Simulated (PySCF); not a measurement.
Job for PySCF: R-B3LYP/6-31G* on C3H5NO (SMILES N#CCCO).

```python
from pyscf import gto, scf, dft, mp
from pyscf.data.elements import chemcore

mol = gto.M(
    atom='''
    N     2.75634790    0.79846583   -0.23999173
    C     1.77910825    0.23417602   -0.01944138
    C     0.51570130   -0.44367720    0.23892426
    C    -0.67770103    0.32325633   -0.35676729
    O    -1.89041234   -0.37406246   -0.14828856
    H     0.54909806   -1.44769106   -0.18847886
    H     0.39119249   -0.55208048    1.31973350
    H    -0.71233187    1.33556082    0.05745870
    H    -0.55325486    0.40859482   -1.43564585
    H    -2.15774791   -0.28254263    0.77249722
    ''',
    basis='6-31g*',
    cart=True,
    charge=0, spin=0, verbose=3, max_memory=1800)
mf = dft.RKS(mol, xc='b3lyp')
mf.conv_tol = 1e-8
mf.max_cycle = 100
mf.kernel()
if not mf.converged:
    mf = mf.newton().run(mf.mo_coeff, mf.mo_occ)
```

### Question
What total energy does the run end on?

### Answer
-247.2708 hartree.
